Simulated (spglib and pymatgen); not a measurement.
```cif
data_GeNi6Si
_chemical_formula_sum 'Si1 Ni6 Ge1'
_space_group_name_H-M_alt 'P4/mmm'
_space_group_IT_number 123
_space_group_name_Hall '-P 4 2'
_cell_length_a 3.50048
_cell_length_b 3.50048
_cell_length_c 6.98904
_cell_angle_alpha 90.000
_cell_angle_beta 90.000
_cell_angle_gamma 90.000
loop_
_atom_site_label
_atom_site_type_symbol
_atom_site_symmetry_multiplicity
_atom_site_Wyckoff_symbol
_atom_site_fract_x
_atom_site_fract_y
_atom_site_fract_z
_atom_site_occupancy
Si1 Si 1 b 0.00000 0.00000 0.50000 1
Ni1 Ni 1 c 0.50000 0.50000 0.00000 1
Ni2 Ni 1 d 0.50000 0.50000 0.50000 1
Ni3 Ni 4 i 0.00000 0.50000 0.25678 1
Ge1 Ge 1 a 0.00000 0.00000 0.00000 1
```

Task: List the strongest reflections for Mo Kα radiation (λ = 0.71073 Å).

Result: Simulated powder pattern, Mo Kα, λ = 0.71073 Å (kinematic, ideal powder, no thermal factors, no anomalous dispersion; the 30 strongest lines at most, above 1 %, up to 2θ = 45°):

| 2θ (°) | d (Å) | I/Imax (%) | hkl |
|---|---|---|---|
| 5.83 | 6.989 | 2.2 | (001) |
| 13.04 | 3.130 | 2.8 | (101) |
| 17.52 | 2.333 | 2.1 | (111) |
| 20.27 | 2.020 | 100 | (112) |
| 23.43 | 1.750 | 33 | (200) |
| 23.47 | 1.747 | 16 | (004) |
| 33.37 | 1.238 | 10 | (220) |
| 33.40 | 1.237 | 20 | (204) |
| 39.36 | 1.055 | 22 | (312) |
| 39.41 | 1.054 | 11 | (116) |
| 41.20 | 1.010 | 9.1 | (224) |

The structure is the DFT-relaxed one (GGA, GGA+U or r2SCAN) of Materials Project entry mp-1219193. Analysis: spglib and pymatgen, 0.01 Å.
